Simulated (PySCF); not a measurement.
Gas-phase reaction: 3 H₃SiCCH + 5 SiH₄ ⇌ 4 Si₂H₆ + 2 C₃H₄ (propyne)

Energies from PySCF, thermal terms from the rigid-rotor harmonic-oscillator model, ideal gas at 1 bar. † marks an energy on the PBE0/def2-TZVP geometry and frequencies. MP2 and CCSD(T) freeze the core. All species are closed-shell singlets. MP2 isn't extrapolated to the basis-set limit; its ΔH°(298 K) is -174.5 kJ in def2-SVP and -161.2 kJ in def2-TZVPP. CCSD(T) isn't extrapolated to the basis-set limit; its ΔH°(298 K) is -185.3 kJ in def2-SVP and -179.4 kJ in def2-TZVPP. The harmonic model lacks anharmonicity and excited electronic states, which grow with temperature; levels with a mode under 35 cm⁻¹ are left out. Internal rotation in Si₂H₆ is treated as a harmonic vibration of one conformer, which makes the entropy rough.

```csv
level,"ΔE electronic, kJ","ΔH°(298 K), kJ","ΔS°(298 K), J/K","ΔG°(1400 K), kJ"
CCSD(T)/def2-SVP†,-232,-185,-238,131
MP2/def2-SVP†,-221,-174,-238,142
PBE0/def2-SVP†,-349,-302,-238,14
LDA/def2-TZVP†,-391,-345,-238,-28
ωB97X-V/def2-TZVP†,-273,-227,-238,90
```
ΔH° is lowest at LDA/def2-TZVP† and highest at MP2/def2-SVP†. No reference value is set beside these.
